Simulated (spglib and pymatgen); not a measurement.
Simulated powder pattern, Cu Kα1, λ = 1.54056 Å (kinematic, ideal powder, no thermal factors, no anomalous dispersion; the 14 strongest lines at most, above 1 %, up to 2θ = 90°):

| 2θ (°) | I/Imax (%) |
|---|---|
| 13.85 | 24 |
| 19.67 | 20 |
| 24.09 | 100 |
| 27.88 | 22 |
| 31.25 | 20 |
| 31.26 | 46 |
| 31.32 | 47 |
| 34.35 | 70 |
| 37.23 | 23 |
| 42.37 | 27 |
| 44.80 | 18 |
| 57.60 | 24 |
| 57.69 | 48 |
| 59.60 | 21 |

Problem. Which structure gives this pattern?
A) CaZnSiH2O5, Cc (No. 9), a = 5.1659 Å, b = 16.1007 Å, c = 5.4740 Å, α = γ = 90.00°, β = 103.28°
B) Ca2Al2SiH2O8, I-42m (No. 121), a = b = 8.8407 Å, c = 8.7743 Å, α = β = γ = 90.00°
C) CaScSi3HO9, P-1 (No. 2), a = 6.8666 Å, b = 7.1405 Å, c = 7.5864 Å, α = 104.42°, β = 93.61°, γ = 91.84°
D) Ca2Ga2SiH2O8, I-4 (No. 82), a = b = 9.0442 Å, c = 9.0204 Å, α = β = γ = 90.00°

Solution. D, Ca2Ga2SiH2O8, I-4 (No. 82), a = b = 9.0442 Å, c = 9.0204 Å, α = β = γ = 90.00°

Other candidates: Ca2Al2SiH2O8, DFT-relaxed, Materials Project mp-1227593; CaZnSiH2O5, DFT-relaxed, Materials Project mp-696853; CaScSi3HO9, DFT-relaxed, Materials Project mp-707027.

The structure is the DFT-relaxed one (GGA, GGA+U or r2SCAN) of Materials Project entry mp-760729. Worked out with spglib and pymatgen to 0.01 Å.
